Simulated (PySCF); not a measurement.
C₂H₂, SMILES [C]=C (connectivity only; charge and spin as stated), neutral, multiplicity 1. Geometry optimised at PBE0-D3(BJ)/def2-TZVPD. The isomer is the one that the SMILES or the coordinates give; other isomers of the formula were not compared.

TDA-PBE/def2-TZVPD run with PySCF puts the lowest singlet excitations at 3.59, 3.98, 6.94, 7.04, 7.45, 7.73 eV.

Question: What are the lowest excitation roots from ADC(2)/aug-cc-pVDZ in PySCF? (An estimate is asked for; the answer gives what the named calculation found.)

Answer: 3.68, 4.03, 7.36, 8.01, 8.01, 8.21 eV. S1 differs by 0.09 eV (second minus first; roots are paired by order, and the bases may differ).
